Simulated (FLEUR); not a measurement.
**Energy mapping worked by hand: Cu/1 ML Fe on Cu(001), 2 substrate layers**

Aim: get Heisenberg couplings of Cu/1 ML Fe on Cu(001), 2 substrate layers from the energies of collinear orders, with pencil and paper, and test them on an order left out of the fit.

Program: FLEUR MaX-R8.1. Level of theory: PBEsol; all-electron FLAPW film, Dirac cores, scalar-relativistic bands. Results are calculated unless marked as measured.

### Step 1. Set-up

The cell holds 4 atoms: 3 Cu and 1 Fe. Cell: a = 2.556 Å, b = 2.556 Å, c = 19.371 Å, α = 90.0°, β = 90.0°, γ = 90.0°. Pseudomorphic film on a typed substrate lattice, hard-sphere layer spacings, unrelaxed. Vacuum lies along c.

### Step 2. The parallel order

All energies count from this run.

inpgen writes inp.xml from crystal.txt; cutoffs, mixing, functional, smearing and local orbitals are then set in the file. The k list default-1 (kpts.xml, not shown) is a Γ-centred 10×10×1 mesh; where the ranks do not divide the number of points, some are split in two of half the weight.

The input, inp.xml:

```
<?xml version="1.0" encoding="UTF-8" standalone="no"?>
<fleurInput fleurInputVersion="0.39">
   <comment>
      FeCu3
   </comment>
   <calculationSetup>
      <cutoffs Kmax="3.6" Gmax="10.8" GmaxXC="10.8" numbands="0"/>
      <scfLoop itmax="120" minDistance="0.00002" maxIterBroyd="15" imix="Anderson" alpha="0.03" precondParam="0.0" spinf="2.0" sdNocoIR="T"/>
      <coreElectrons ctail="T" frcor="F" kcrel="0" coretail_lmax="0"/>
      <xcFunctional name="PBEs" relativisticCorrections="F"/>
      <magnetism jspins="2"/>
      <soc l_soc="F" theta="0.0" phi="0.0" spav="F"/>
      <expertModes spex="0" secvar="F"/>
      <geometryOptimization l_f="F" forcealpha="1.0" forcemix="BFGS" epsdisp="0.00001" epsforce="0.00001"/>
      <ldaU l_linMix="F" mixParam="0.05" spinf="1.0"/>
   </calculationSetup>
   <cell>
      <bzIntegration valenceElectrons="49.0" mode="hist" fermiSmearingEnergy="0.00183747">
         <kPointListSelection listName="default-1"/>
         <xi:include xmlns:xi="http://www.w3.org/2001/XInclude" href="kpts.xml"> </xi:include>
      </bzIntegration>
      <xi:include xmlns:xi="http://www.w3.org/2001/XInclude" href="sym.xml"> </xi:include>
      <filmLattice scale="1.0" dVac="15.51" dTilda="18.01">
         <bravaisMatrixFilm>
            <row-1>    4.8305009121673983     0.0000000000000000</row-1>
            <row-2>    0.0000000000000000     4.8305009121673983</row-2>
         </bravaisMatrixFilm>
         <vacuumEnergyParameters vacuum="1" spinUp="-.25" spinDown="-.25"/>
         <vacuumEnergyParameters vacuum="2" spinUp="-.25" spinDown="-.25"/>
      </filmLattice>
   </cell>
   <atomSpecies>
      <species name="Copper (Cu)" element="Cu" atomicNumber="29">
         <mtSphere radius="2.28" gridPoints="753" logIncrement="0.016"/>
         <atomicCutoffs lmax="8" lnonsphr="6"/>
         <electronConfig flipSpins="F">
            <coreConfig>(1s1/2) (2s1/2) (2p1/2) (2p3/2) (3s1/2) (3p1/2) (3p3/2)</coreConfig>
            <valenceConfig>(4s1/2) (3d3/2) (3d5/2)</valenceConfig>
            <stateOccupation state="(4s1/2)" spinUp="0.500000" spinDown="0.500000"/>
         </electronConfig>
         <energyParameters s="4" p="4" d="3" f="4"/>
      </species>
      <species name="Iron (Fe) 2.801" element="Fe" atomicNumber="26">
         <mtSphere radius="2.28" gridPoints="753" logIncrement="0.016"/>
         <atomicCutoffs lmax="8" lnonsphr="6"/>
         <electronConfig flipSpins="F">
            <coreConfig>(1s1/2) (2s1/2) (2p1/2) (2p3/2)</coreConfig>
            <valenceConfig>(3s1/2) (3p1/2) (3p3/2) (4s1/2) (3d3/2) (3d5/2)</valenceConfig>
            <stateOccupation state="(3d3/2)" spinUp="1.4005" spinDown="0.9995"/>
            <stateOccupation state="(3d5/2)" spinUp="3.0" spinDown="0.6"/>
         </electronConfig>
         <energyParameters s="4" p="4" d="3" f="4"/>
         <lo type="SCLO" l="0" n="3" eDeriv="0"/>
         <lo type="SCLO" l="1" n="3" eDeriv="0"/>
      </species>
   </atomSpecies>
   <atomGroups>
      <atomGroup species="Copper (Cu)">
         <filmPos label="                   1">.0000000000 .0000000000 -5.0750017578</filmPos>
         <force calculate="T" relaxXYZ="TTT"/>
      </atomGroup>
      <atomGroup species="Copper (Cu)">
         <filmPos label="                   2">1.000/2.000 1.000/2.000 -1.6593196287</filmPos>
         <force calculate="T" relaxXYZ="TTT"/>
      </atomGroup>
      <atomGroup species="Iron (Fe) 2.801">
         <filmPos label="                   3">.0000000000 .0000000000 1.7078227615</filmPos>
         <force calculate="T" relaxXYZ="TTT"/>
      </atomGroup>
      <atomGroup species="Copper (Cu)">
         <filmPos label="                   4">1.000/2.000 1.000/2.000 5.0750017578</filmPos>
         <force calculate="T" relaxXYZ="TTT"/>
      </atomGroup>
   </atomGroups>
   <output dos="F" band="F" slice="F">
      <bandDOS minEnergy="-.5*Htr" maxEnergy="0.5*Htr" sigma="0.015" storeEVData="T"/>
      <plotting iplot="0" polar="F">
         <plot TwoD="T" vec1="  1.0  0.0  0.0" vec2="  0.0  1.0  0.0" vec3="  0.0  0.0  1.0" zero="  0.0  0.0 -0.5" file="plot"/>
      </plotting>
      <moessbauerParams electricFieldGradient="F" isomerShift="F" coreHyperfine="F" valenceHyperfine="F"/>
   </output>
</fleurInput>
```

The input, crystal.txt:

```
FeCu3
&input film=T cartesian=F /
2.55619100000  0.00000000000  0.00000000000
0.00000000000  2.55619100000  0.00000000000
0.00000000000  0.00000000000  1.00000000000
1.8897261246
1.0 1.0 1.0

4
29 0.00000000000  0.00000000000  -5.07500175775
29 0.50000000000  0.50000000000  -1.65931962865
26 0.00000000000  0.00000000000  1.70782276148 : 2.801
29 0.50000000000  0.50000000000  5.07500175775

&kpt div1=10 div2=10 div3=1 gamma=T /
```

On the command line:

```sh
$ OMP_NUM_THREADS=1 inpgen -f crystal.txt > inpgen.log  # inp.xml is then edited as shown
$ OMP_NUM_THREADS=1 mpirun -n 4 fleur_MPI > fleur.log
```

Log:

```text
Welcome to FLEUR        (www.flapw.de)
      MaX-Release 8.1          (www.max-centre.eu)

 ========== k-point set info ==========
 Selected k-point list: default-1
 k-point list type: mesh
 0 x 0 x 0
 Number of k points: 24

 [... set-up left out ...]
 Iteration:     1   Distance:      95.31979823 me/bohr^3
 Iteration:     2   Distance:     117.23603831 me/bohr^3
 Iteration:     3   Distance:      31.23948860 me/bohr^3
 Iteration:     4   Distance:      22.43862117 me/bohr^3
 Iteration:     5   Distance:      11.86228600 me/bohr^3
[...]
<sumOfEigenvalues value="    -3623.9844352614">
               <coreElectrons value="-3593.7847919117"/>
               <valenceElectrons value="-30.1996433497"/>
            </sumOfEigenvalues>
         [... left out ...]
            <freeEnergy value="-6232.6672152636"/>
            <extrapolationTo0K value="-6232.6667822070"/>
         </totalEnergy>
         <densityConvergence units="me/bohr^3">
            <chargeDensity spin="1" distance="0.0000032476"/>
            <chargeDensity spin="2" distance="0.0000041489"/>
            <overallChargeDensity distance="0.0000065052"/>
            <spinDensity distance="0.0000036336"/>
         </densityConvergence>
      </iteration>
```

Elapsed: 91 s, on 4 MPI ranks of Arm Neoverse V1, shared host; peak memory 0.33 GiB.

Spin moment in the muffin-tin sphere by atom:

| atom | spin moment in the muffin-tin sphere (μB) |
| --- | --- |
| Cu1 | -0.02 |
| Cu2 | 0.06 |
| Fe3 | 2.62 |
| Cu4 | 0.08 |

Read from the output:

```
free energy                                                       : -169599.5149 eV
program's band gap on this mesh (in a metal only a level spacing) : 0.02431 eV
magnetization                                                     : 2.720 μB
final state                                                       : ferromagnetic
```

After 43 cycles the largest moment stands at 2.62 μB.

### Step 3. The orders used for the fit

The other orders were run with the same settings, on meshes that hold the same points. Free energies are divided by the number of Fe atoms; q is in fractions of the reciprocal vectors of the first run's cell.

| order | atoms | mesh | free energy (eV) | eV per Fe | largest moment (μB) |
| --- | --- | --- | --- | --- | --- |
| F + | 4 | 10×10×1 | -169599.5149 | -169599.5149 | 2.62 |
| AF q=(1/2,1/2,0) +- | 8 | 5×10×1 | -339198.2956 | -169599.1478 | 2.39 |

### Step 4. Counting neighbours

With E = −Σ J e_i·e_j over ordered pairs of unit vectors, turning a neighbour from parallel to opposed costs 2J a Fe atom. So an order lies 2 Σ n J over the parallel one, n being the opposed neighbours in each shell.

| shell | distance (Å) | neighbours | opposed in AF q=(1/2,1/2,0) +- | opposed in AF q=(0,1/2,0) +- |
| --- | --- | --- | --- | --- |
| J1 | 2.56 | 4 | 4 | 2 |
| J2 | 3.61 | 4 | 0 | 4 |

Only J1 is kept.

### Step 5. Solving

```
2 × 4 × J1 = +367.2 meV    (AF q=(1/2,1/2,0) +-)
J1 = +45.90 meV
```

### Step 6. The test

The couplings now give the orders that were left out:

```
2 × 2 × (+45.90) = +183.6 meV    (AF q=(0,1/2,0) +-)
```

The runs themselves:

| order | atoms | mesh | free energy (eV) | eV per Fe | largest moment (μB) | over the parallel order (meV) | foretold (meV) |
| --- | --- | --- | --- | --- | --- | --- | --- |
| AF q=(0,1/2,0) +- | 8 | 10×5×1 | -339198.5840 | -169599.2920 | 2.50 | +222.9 | +183.6 |

### Step 7. One more shell

One try is to add the next shell, though changing moments can also cause the miss. Both differences then fix both couplings, and no order is left for a test.

```
2 × 4 × J1 = +367.2 meV    (AF q=(1/2,1/2,0) +-)
2 × 2 × J1 + 2 × 4 × J2 = +222.9 meV    (AF q=(0,1/2,0) +-)
J1 = +45.90 meV
J2 = +4.91 meV
```

### Step 8. What came out

```
effective coupling of the reversed pairs, counted on J1 (Fe–Fe at 2.56 Å) : 45.9 meV
largest miss on the orders left out                                       : 39 meV
J1 with two shells                                                        : 45.9 meV
J2 with two shells                                                        : 4.91 meV
```

The model misses the order left out by 39 meV, 11 % of the largest distance from the parallel order, so it holds only roughly. With the next shell added the couplings are J1 = +45.90 and J2 = +4.91 meV, untested. The largest moments of the orders differ by 8.8 % of the greatest. One difference fixes one number: it sums all reversed shells and need not be the coupling of the nearest one, even in sign. A substrate of 2 unrelaxed layers is a model; thickness and relaxation can move these numbers.

[Logs and program files are shortened in this print: banners, set-up blocks, solver, clock and traceback lines can be left out without a mark of their own.]

[Logs are printed without paths, hosts, clocks, repeated set-up lines and the standing remarks that a program may print on its own settings, such as how far it seeks lower states.]

[Hosts, paths, dates, database ids (printed as entryN), source tags and the programs' standing remarks are cut or masked in the printed files.]

[Where a cell is said to come from a database of computed structures, the database is the Materials Project.]
